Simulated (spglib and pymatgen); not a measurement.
Space group P-6m2 (No. 187); a = b = 5.149 Å, c = 3.839 Å, α = β = 90.00°, γ = 120.00°

```tsv
atom	site	symmetry	x	y	z
La	1a	-6m2	0.0000	0.0000	0.0000
Ga	1c	-6m2	0.3333	0.6667	0.0000
Ni	1e	-6m2	0.6667	0.3333	0.0000
Ni	3k	mm2	0.5032	0.0065	0.5000
```

Problem. How many optical modes are there at Γ, of which symmetry, and which show in IR and Raman spectra?

Solution. Point group -6m2, 6 atoms in the primitive cell, 18 modes. Γ = A1' + A2' + 5E' + 4A2'' + E''. Acoustic: E' + A2''. IR active: 4E' + 3A2''. Raman active: A1' + 4E' + E''. Silent: A2'. (Labels as in phonopy's character tables, standard setting.)

Structure: Materials Project mp-1222941, relaxed with DFT. By spglib and pymatgen, symprec 0.01 Å.
